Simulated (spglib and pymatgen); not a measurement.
Space group Ibam (No. 72); a = 6.601 Å, b = 14.473 Å, c = 6.379 Å, α = 90.00°, β = 90.00°, γ = 90.00°

```json
[
 {"atom": "K", "site": "8j", "symmetry": "..m", "x": "0.2542", "y": "0.3256", "z": "0.0000"},
 {"atom": "Na", "site": "4a", "symmetry": "222", "x": "0.0000", "y": "0.0000", "z": "0.2500"},
 {"atom": "Ga", "site": "4b", "symmetry": "222", "x": "0.0000", "y": "0.5000", "z": "0.2500"},
 {"atom": "P", "site": "8j", "symmetry": "..m", "x": "0.3006", "y": "0.0912", "z": "0.0000"}
]
```

Task: How many optical modes are there at Γ, of which symmetry, and which show in IR and Raman spectra?

Result: Point group mmm, 12 atoms in the primitive cell, 36 modes. Γ = 4Ag + 6B1g + 4B2g + 4B3g + 2Au + 4B1u + 6B2u + 6B3u. Acoustic: B1u + B2u + B3u. IR active: 3B1u + 5B2u + 5B3u. Raman active: 4Ag + 6B1g + 4B2g + 4B3g. Silent: 2Au. (Labels as in phonopy's character tables, standard setting.)

The structure is the DFT-relaxed one (GGA, GGA+U or r2SCAN) of Materials Project entry mp-9666. (spglib and pymatgen; tolerance 0.01 Å.)
